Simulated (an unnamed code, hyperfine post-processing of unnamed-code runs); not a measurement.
# Fermi-contact shifts in VOF

Aim: the shifts that the unpaired electrons of V give to the NMR lines of 19F and 17O in VOF at 320 K.

Calculated with the unnamed code; DFT, PBEsol+U, plane-wave PAW, default files (PAW set soft_2), collinear spin, scalar-relativistic.

In doubt: where a d or f shell is part filled, a hybrid can land on a higher state (unnamed code), so the values of those runs are not to be relied on.

## Step 1: Starting point

Symmetry: R-3m, No. 166, trigonal system. The conventional cell has a = 3.441 Å, b = 3.441 Å, c = 18.061 Å, α = 90.00°, β = 90.00°, γ = 120.00°. Nearest to V lie 4 O at 2.03 to 2.06 Å and 4 F at 2.21 to 2.49 Å. F has 4 V at 2.21 to 2.49 Å nearest. O has 4 V at 2.03 to 2.06 Å nearest. Farther neighbours and most contacts between anions are not listed.

Coordinates:

```cif
data_structure
_symmetry_space_group_name_H-M 'R-3m:H'
_symmetry_Int_Tables_number 166
_cell_length_a 3.4408
_cell_length_b 3.4408
_cell_length_c 18.0609
_cell_angle_alpha 90.000
_cell_angle_beta 90.000
_cell_angle_gamma 120.000
_cell_volume 185.18
loop_
_atom_site_label
_atom_site_type_symbol
_atom_site_symmetry_multiplicity
_atom_site_Wyckoff_symbol
_atom_site_fract_x
_atom_site_fract_y
_atom_site_fract_z
_atom_site_occupancy
V1 V 6 c 0.66667 0.33333 0.09543 1
F1 F 6 c 0.33333 0.66667 0.29104 1
O1 O 6 c 0.66667 0.33333 0.20763 1
```

The cell is a computed entry of the Materials Project; it need not be the form that is stable at ambient conditions. The atoms were relaxed beforehand at this level of theory at fixed cell, with all moments parallel.

## Step 2: All moments parallel

With all V moments parallel, the spin density at each nucleus is that of the fully magnetised paramagnet. A Hubbard U holds the open shell closer to the ion than the plain functional does, which changes how much spin reaches the ligands.

Input file input.yaml:

```yaml
crystal:
  lattice:
    - [1.7203929367, 0.9932693251, 6.0203093333]
    - [-1.7203929367, 0.9932693251, 6.0203093333]
    - [0.0, -1.9865386502, 6.0203093333]
  atoms:
    - { symbol: V, position: [0.7620945959, 0.7620945959, 0.7620945959], spin: 2.0 }
    - { symbol: V, position: [0.2379054041, 0.2379054041, 0.2379054041], spin: 2.0 }
    - { symbol: F, position: [0.6243755156, 0.6243755156, 0.6243755156] }
    - { symbol: F, position: [0.3756244844, 0.3756244844, 0.3756244844] }
    - { symbol: O, position: [0.8742988336, 0.8742988336, 0.8742988336] }
    - { symbol: O, position: [0.1257011664, 0.1257011664, 0.1257011664] }
magnetization:
  spin_polarized: true
kpoints:
  mp_grid: { grid: [8, 8, 8] }
scf:
  lower_state_search: "off"
  occupations: { method: fermi_dirac, width: 0.02 }
hamiltonian:
  xc: pbesol
  hubbard: [{ species: V, l: d, u_eff: 3.25 }]
output:
  efg:
    contact_densities: true
    quadrupole_moments_barn: { V: -0.052, O: -0.02558 }
  forces: false
  write_density: true
  write_potential: true
  elf: true
  volumetric_format: npy
```

On the command line:

```console
> dft run input.yaml --threads 4 --pin off --max-ram 8192MiB --backend cpu --events-out ev --progress --plain --runs-dir out
```

Numbers of over 12 decimals in the logs are rounded to 6 here.

The log of the run:

```text
[a pick of lines, long numbers rounded; other set-up, energy and force rows are left out]
Functional definition: PBEsol
Crystal: 6 atoms, lattice volume = 61.726 Å³
Basis set: ecut = 420 eV, 1203 PW (Γ), FFT grids on a1−a2, a2, −a2+a3
Symmetry: 12 space group operations
Magnetic group: BNS 166.97 (UNI 1327), of the structure as read, at distance tolerance 4.0e-5 Å
k-points: 65 of 512
Functional: x = pbesol(κ = 0.804, μ = 0.123457), c = pbesol(β = 0.046)
SCF iter   1: F=—  HF=-8512.363576 eV  |F-HF|=—  |Δ(HF+E_count)|=         —  Δρ=3.83e-1 (↑3.83e-1 ↓2.57e-1)  dr2=3.53e2  dr2_m=3.90e0  M=6.033 μB ∫|m|=7.329 μB  β_m=1.00  ethr=3.10e-3  ⟨swp⟩=6.6  Hψ=17328  notcnv=0
preconditioner: auto → Kerker (q_TF=auto, 2.651 Å⁻¹)  [metal: Δε(μ)=0.004 eV  Ē_g=8.991 eV  σ=0.020 eV  W_gap=0.05  n_scr=22 (ndim 8)  ℏωp=28.4 eV  f_vac=0.007  D(μ)=2.65/eV (n_scr^D=28)]
SCF iter   2: F=—  HF=-8494.892720 eV  |F-HF|=—  |Δ(HF+E_count)|=    1.75e1  Δρ=1.45e-1 (↑1.45e-1 ↓7.78e-2)  dr2=1.77e1  dr2_m=2.16e0  M=4.000 μB ∫|m|=4.519 μB  β_m=0.30  ethr=3.10e-3  ⟨swp⟩=4.0  Hψ=12994  notcnv=0  defer=254
preconditioner: auto → Resta (q_TF=auto, 2.651 Å⁻¹)  ε∞=5.9  [insulator: Δε(μ)=0.582 eV  Ē_g=12.777 eV  σ=0.020 eV  W_gap=1.00  n_scr=22 (ndim 8)  ℏωp=28.4 eV  f_vac=0.001  D(μ)=0.00/eV (n_scr^D=0)  ε∞_Penn≈5.9]
SCF iter   3: F=—  HF=-8493.174167 eV  |F-HF|=—  |Δ(HF+E_count)|=    1.72e0  Δρ=8.38e-2 (↑8.38e-2 ↓4.15e-2)  dr2=5.82e0  dr2_m=8.85e-1  M=4.000 μB ∫|m|=4.650 μB  β_m=1.00  ethr=3.10e-3  ⟨swp⟩=2.7  Hψ=9503  notcnv=0  defer=296
SCF iter   4: F=—  HF=-8492.906490 eV  |F-HF|=—  |Δ(HF+E_count)|=   2.68e-1  Δρ=2.92e-2 (↑2.92e-2 ↓1.79e-2)  dr2=1.31e0  dr2_m=4.11e-2  M=4.000 μB ∫|m|=4.912 μB  β_m=1.00  ethr=3.10e-3  ⟨swp⟩=3.0  Hψ=9792  notcnv=0  defer=323
SCF iter   5: F=—  HF=-8493.018408 eV  |F-HF|=—  |Δ(HF+E_count)|=   1.12e-1  Δρ=2.43e-2 (↑2.43e-2 ↓1.37e-2)  dr2=9.53e-1  dr2_m=2.56e-2  M=4.000 μB ∫|m|=4.639 μB  β_m=0.30  ethr=2.52e-3  ⟨swp⟩=3.1  Hψ=8212  notcnv=0  defer=319
SCF iter   6: F=—  HF=-8493.061538 eV  |F-HF|=—  |Δ(HF+E_count)|=   4.31e-2  Δρ=9.96e-3 (↑9.96e-3 ↓7.93e-3)  dr2=2.10e-1  dr2_m=6.77e-3  M=4.000 μB ∫|m|=4.656 μB  β_m=0.30  ethr=1.83e-3  ⟨swp⟩=2.3  Hψ=6245  notcnv=0  defer=322
SCF iter   7: F=—  HF=-8493.119235 eV  |F-HF|=—  |Δ(HF+E_count)|=   5.77e-2  Δρ=5.95e-3 (↑4.21e-3 ↓5.95e-3)  dr2=4.12e-2  dr2_m=3.18e-3  M=4.000 μB ∫|m|=4.653 μB  β_m=0.30  ethr=4.04e-4  ⟨swp⟩=2.6  Hψ=7188  notcnv=0  defer=312
SCF iter   8: F=—  HF=-8493.161162 eV  |F-HF|=—  |Δ(HF+E_count)|=   4.19e-2  Δρ=3.65e-3 (↑3.65e-3 ↓3.29e-3)  dr2=4.21e-3  dr2_m=4.76e-3  M=4.000 μB ∫|m|=4.594 μB  β_m=0.54  ethr=7.92e-5  ⟨swp⟩=2.5  Hψ=6114  notcnv=0  defer=305
SCF iter   9: F=—  HF=-8493.212366 eV  |F-HF|=—  |Δ(HF+E_count)|=   5.12e-2  Δρ=2.94e-3 (↑1.92e-3 ↓2.94e-3)  dr2=2.30e-3  dr2_m=2.69e-3  M=4.000 μB ∫|m|=4.524 μB  β_m=0.71  ethr=8.09e-6  ⟨swp⟩=3.3  Hψ=7894  notcnv=0  defer=305
SCF iter  10: F=—  HF=-8493.226178 eV  |F-HF|=—  |Δ(HF+E_count)|=   1.38e-2  Δρ=1.41e-3 (↑1.41e-3 ↓8.52e-4)  dr2=3.87e-4  dr2_m=6.77e-4  M=4.000 μB ∫|m|=4.441 μB  β_m=0.85  ethr=4.43e-6  ⟨swp⟩=2.8  Hψ=8326  notcnv=0  defer=304
SCF iter  11: F=—  HF=-8493.227123 eV  |F-HF|=—  |Δ(HF+E_count)|=   9.44e-4  Δρ=3.95e-4 (↑3.95e-4 ↓3.94e-4)  dr2=1.66e-4  dr2_m=2.18e-5  M=4.000 μB ∫|m|=4.415 μB  β_m=0.78  ethr=7.44e-7  ⟨swp⟩=2.1  Hψ=7513  notcnv=0  defer=303
SCF iter  12: F=—  HF=-8493.227135 eV  |F-HF|=—  |Δ(HF+E_count)|=   1.23e-5  Δρ=1.47e-4 (↑1.47e-4 ↓1.12e-4)  dr2=1.51e-5  dr2_m=3.01e-6  M=4.000 μB ∫|m|=4.410 μB  β_m=0.86  ethr=3.19e-7  ⟨swp⟩=2.0  Hψ=6416  notcnv=0  defer=303
SCF iter  13: F=—  HF=-8493.227147 eV  |F-HF|=—  |Δ(HF+E_count)|=   1.25e-5  Δρ=7.26e-5 (↑7.26e-5 ↓3.16e-5)  dr2=2.02e-6  dr2_m=9.75e-7  M=4.000 μB ∫|m|=4.409 μB  β_m=0.93  ethr=2.90e-8  ⟨swp⟩=2.0  Hψ=7222  notcnv=0  defer=303
SCF iter  14: F=—  HF=-8493.227151 eV  |F-HF|=—  |Δ(HF+E_count)|=   3.29e-6  Δρ=2.55e-5 (↑2.55e-5 ↓1.21e-5)  dr2=2.29e-7  dr2_m=1.45e-7  M=4.000 μB ∫|m|=4.409 μB  β_m=0.96  ethr=3.89e-9  ⟨swp⟩=2.1  Hψ=7508  notcnv=0  defer=303
SCF iter  15: F=-8493.227151 eV  HF=-8493.227151 eV  |F-HF|=3.07e-8  |Δ(HF+E_count)|=   3.04e-7  Δρ=6.84e-6 (↑6.84e-6 ↓3.35e-6)  dr2=4.81e-8  dr2_m=4.47e-9  M=4.000 μB ∫|m|=4.410 μB  ethr=1.92e-10  ⟨swp⟩=8.3  Hψ=15888  notcnv=0
SCF 1 converged in 15 iterations: F = -8493.227151 eV  dr2 = 4.81e-8
SCF converged after 15 iterations
Magnetization: 4.0000 μB (28.0000 up, 24.0000 down)
Absolute magnetization: 4.4095 μB (∫|ρ↑−ρ↓|, with the PAW one-centre terms)
Per-site moments (μB) at R_I (Å): [(1.628714, 0.835936), (1.628714, 0.835936), (-0.011552, 0.910061), (-0.011552, 0.910061), (-0.076309, 0.835936), (-0.076309, 0.835936)]
Free energy (F): -8493.227151 eV
Fermi energy:    10.767343 eV
--- PAW observables at the nuclei: V_zz in 10²¹ V/m², potentials from the cell's mean, atoms counted from 1 ---
  atom   1  V  V_zz =    +0.835224   η = 0.0000   by run symmetry: allowed   C_q = -1.0502 MHz
            electrostatic potential = -2690.030791 V   contact ρ = 65834.932287 e/Å³   contact ρ_s (e/Å³): all electrons -1.048021, valence +2.356569
  atom   2  V  V_zz =    +0.835224   η = 0.0000   by run symmetry: allowed   C_q = -1.0502 MHz
            electrostatic potential = -2690.030791 V   contact ρ = 65834.932287 e/Å³   contact ρ_s (e/Å³): all electrons -1.048021, valence +2.356569
  atom   3  F  V_zz =    -0.178672   η = 0.0000   by run symmetry: allowed
            electrostatic potential = -740.241117 V   contact ρ = 3109.813804 e/Å³   contact ρ_s (e/Å³): all electrons +0.039280, valence +0.010398
  atom   4  F  V_zz =    -0.178672   η = 0.0000   by run symmetry: allowed
            electrostatic potential = -740.241117 V   contact ρ = 3109.813804 e/Å³   contact ρ_s (e/Å³): all electrons +0.039280, valence +0.010398
  atom   5  O  V_zz =    -0.815443   η = 0.0000   by run symmetry: allowed   C_q = +0.5044 MHz
            electrostatic potential = -624.517309 V   contact ρ = 2143.228586 e/Å³   contact ρ_s (e/Å³): all electrons -0.402443, valence -0.541244
  atom   6  O  V_zz =    -0.815443   η = 0.0000   by run symmetry: allowed   C_q = +0.5044 MHz
            electrostatic potential = -624.517309 V   contact ρ = 2143.228586 e/Å³   contact ρ_s (e/Å³): all electrons -0.402443, valence -0.541244
--- Band table (eV; the first three rows and the last of 130) ---
  k-point 0 ↑: bands = ["-55.0031", "-54.9916", "-28.9594", "-28.8981", "-28.8981", "-28.8826", "-28.8826", "-28.8617", "-13.7913", "-12.9964", "-8.3352", "-6.9021", "3.8290", "3.9588", "3.9588", "4.5602", "4.5602", "5.1492", "5.7290", "6.2339", "6.2339", "6.8228", "6.8228", "8.0415", "8.0415", "8.0670", "9.2137", "9.2137", "12.1621", "13.1715", "13.8241", "13.8241", "14.1399", "14.1399"]
  k-point 1 ↑: bands = ["-55.0019", "-54.9915", "-28.9558", "-28.9118", "-28.9009", "-28.8936", "-28.8847", "-28.8613", "-13.7420", "-13.0011", "-8.2719", "-6.9327", "3.7176", "3.9847", "4.0453", "4.3663", "4.6459", "4.8040", "6.0494", "6.0495", "6.2530", "6.8405", "6.8953", "7.5441", "8.1566", "8.6883", "9.1889", "9.2403", "12.1852", "13.0212", "13.6882", "13.7111", "13.9444", "13.9774"]
  k-point 2 ↑: bands = ["-54.9988", "-54.9911", "-28.9531", "-28.9422", "-28.9128", "-28.9077", "-28.8899", "-28.8643", "-13.6140", "-13.0242", "-8.0967", "-7.0162", "3.2084", "3.9180", "4.0339", "4.5490", "4.8537", "4.8645", "5.1742", "5.7140", "6.5505", "7.0954", "7.3373", "7.4791", "8.3617", "9.0326", "9.2174", "9.2237", "12.2826", "12.5850", "13.2305", "13.4454", "13.6365", "13.7129"]
  k-point 64 ↓: bands = ["-53.0225", "-53.0119", "-26.9707", "-26.9707", "-26.9550", "-26.9550", "-26.9496", "-26.8651", "-13.7687", "-13.0386", "-8.3784", "-7.0069", "4.2772", "4.3184", "4.3184", "4.5886", "4.5886", "4.9185", "6.1678", "6.6210", "6.6210", "7.2377", "7.2377", "7.5132", "13.7411", "13.7411", "13.8871", "14.0131", "14.0131", "14.1012", "15.2089", "15.2089", "15.2454", "15.2454"]
Occupation matrices written to <dir>
```

Run time: 6.9 s. Hardware: 4 threads of Arm Neoverse V2, shared host; peak memory 0.59 GiB; 25 s of CPU time.

The cell holds 4.00 μB on 2 V, so S = 1.00. The contact field is B = (2μ₀/3) μB ρ_s, 7.769 T for 1 e/Å³, and A_iso = γB/(2πS) sums over all ions. The valence part leaves out the polarisation of the shells that the files keep in the core (H has none; for Li and Na most or all inner electrons count as valence):

```tsv
site	atom	atoms in cell	links to V	field (T)	valence part (T)	A_iso (MHz)
F	3	2	bonded to 4 V at 2.21 to 2.49 Å	0.305	0.0808	12.2
O	5	2	bonded to 4 V at 2.03 to 2.06 Å	-3.13	-4.21	18.1
```

## Step 3: One ion reversed at a time

Above the ordering point the moments are not free: their couplings set the Weiss constant, which scales every shift. Reversing one ion measures these couplings, and shows at once how much of each shift that ion sends.

input.yaml, the sections that differ from step 2:

```yaml
crystal:
  lattice:
    - [1.7203929367, 0.9932693251, 6.0203093333]
    - [-1.7203929367, 0.9932693251, 6.0203093333]
    - [0.0, -1.9865386502, 6.0203093333]
  atoms:
    - { symbol: V, position: [0.7620945959, 0.7620945959, 0.7620945959], spin: -1.6 }
    - { symbol: V, position: [0.2379054041, 0.2379054041, 0.2379054041], spin: 1.6 }
    - { symbol: F, position: [0.6243755156, 0.6243755156, 0.6243755156] }
    - { symbol: F, position: [0.3756244844, 0.3756244844, 0.3756244844] }
    - { symbol: O, position: [0.8742988336, 0.8742988336, 0.8742988336] }
    - { symbol: O, position: [0.1257011664, 0.1257011664, 0.1257011664] }
output:
  efg:
    contact_densities: true
    quadrupole_moments_barn: { V: -0.052, O: -0.02558 }
  forces: false
# magnetization, kpoints, scf, hamiltonian: as in step 2
```

The log of the run:

```text
[a pick of lines, long numbers rounded; other set-up, energy and force rows are left out]
[...]
atom   1  V  V_zz =    +1.027144   η = 0.0000   by run symmetry: allowed   C_q = -1.2915 MHz
[...]
atom   2  V  V_zz =    +1.027256   η = 0.0000   by run symmetry: allowed   C_q = -1.2916 MHz
[...]
atom   3  F  V_zz =    -0.223444   η = 0.0000   by run symmetry: allowed
[...]
atom   4  F  V_zz =    -0.223433   η = 0.0000   by run symmetry: allowed
[...]
atom   5  O  V_zz =    -0.932498   η = 0.0000   by run symmetry: allowed   C_q = +0.5768 MHz
[...]
atom   6  O  V_zz =    -0.932490   η = 0.0000   by run symmetry: allowed   C_q = +0.5768 MHz
[...]
Occupation matrices written to <dir>
```

Wall time 12 s (4 threads); peak memory 0.54 GiB; 46 s of CPU time.

The parallel state has -8493.2272 eV at zero smearing. Each flip reverses one ion with all its periodic images. It gives an energy and, by half the change of the contact field, the share of that set of ions in each shift at 320 K (ppm; atoms of one site can get unlike shares):

```tsv
atom reversed	energy (eV)	change (meV)	F	O
V1	-8493.1823	44.8	191 / 663	-6080 / -2670
```

In mean-field theory Θ = ΔE (S + 1) / (6 S k_B): Θ = 173 K. Couplings between an ion and its own images are missing, and in this cell images lie no farther than 1.2 times the shortest distance between magnetic ions, so couplings that may matter are lost and this Θ is not relied on. Θ = 0 is used for the shifts.

## Step 4: Cost against result

Spin transfer to the ligands hangs on how far the functional delocalises the open shell, so other levels show how much the fields depend on it.

Contact fields (T) with all moments parallel; times on 4 threads of Arm Neoverse V2, shared host. HSE06 ran on a 6×6×6 mesh, against 8×8×8 for the first row.

```tsv
level	moment (μB)	time	F	O
PBEsol +U V 3.25 eV	4.00	6.9 s	0.305	-3.13
LDA +U V 2 eV	4.00	5.8 s	0.0517	-3.46
PBEsol +U V 4 eV	4.00	5.9 s	0.234	-3.19
HSE06 (in doubt)	4.00	35 s	0.504	-2.51
```

## Step 5: Scaling to the paramagnet

The shift is δ = B · g μB (S + 1) / (3 k_B (T − Θ)) with g = 2; at 320 K and Θ = 0 K one tesla gives 2799 ppm. The anisotropy is a sum over point dipoles on the V ions, scaled alike; on atoms bound to V, spin in their own p shell adds an anisotropy that this leaves out.

```tsv
site	nucleus	δ_iso (ppm)	with the calculated Θ	reduced anisotropy (ppm)	asymmetry
F	19F	854	1860	133	0.00
O	17O	-8750	-19100	-305	0.00
```

The reduced anisotropy is δ_zz − δ_iso, with zz the principal value farthest from δ_iso. The Weiss constant adds its own doubt: exchange couplings from semilocal functionals with a U can miss even their sign, and a Θ lower by 100 K would lower every shift by 24 %.

## Step 6: Results

| Quantity | Value |
| --- | --- |
| spin of V | 1.00 |
| Weiss constant, mean field (rough, not used) | 173 K |
| 19F contact shift at 320 K, Θ = 0 K | 854 ppm |
| 17O contact shift at 320 K, Θ = 0 K | -8750 ppm |

**Reading.** At 320 K the V moments shift 19F on F by 854 ppm and 17O on O by -8750 ppm, scaled with a pure Curie law. No measured Weiss constant is at hand, and the one from single flips is too rough to scale with, so the shifts are given for a pure Curie law; the couplings found are strong, so their size is uncertain by a factor of two or more. The calculated Θ of 173 K would multiply them by 2.18. Over the levels shown that keep the moment and carry no mark, the field at F runs from 0.0517 T (LDA +U V 2 eV) to 0.305 T (PBEsol +U V 3.25 eV). 2 further runs of this session (trial settings, or flips that did not finish) are not shown. All this holds only well above the ordering temperature and the strongest exchange, neither of which is computed. The orbital (chemical) shift and the pseudocontact shift from g anisotropy are not included. The moment is taken as spin only; V in this state can carry an orbital part, which tends to lower the real effective moment. For anions bound to the magnetic ion the point-dipole anisotropy lacks the spin in their own p orbitals, and their lines are broad and relax fast. On F and O total and valence fields differ by over a quarter of the total (by up to 0.74 times the total); that core part hangs on the functional and on the program's treatment of the cores, and where it exceeds the total neither size nor sign of the shift is settled. The dipole sum is for a spherical crystallite; bulk susceptibility, which broadens real lines, and quadrupolar couplings are left out.

[Logs are printed without paths, hosts, clocks, repeated set-up lines and the standing remarks that a program may print on its own settings, such as how far it seeks lower states.]

[Hosts, paths, dates, database ids (printed as entryN), source tags and the programs' standing remarks are cut or masked in the printed files.]
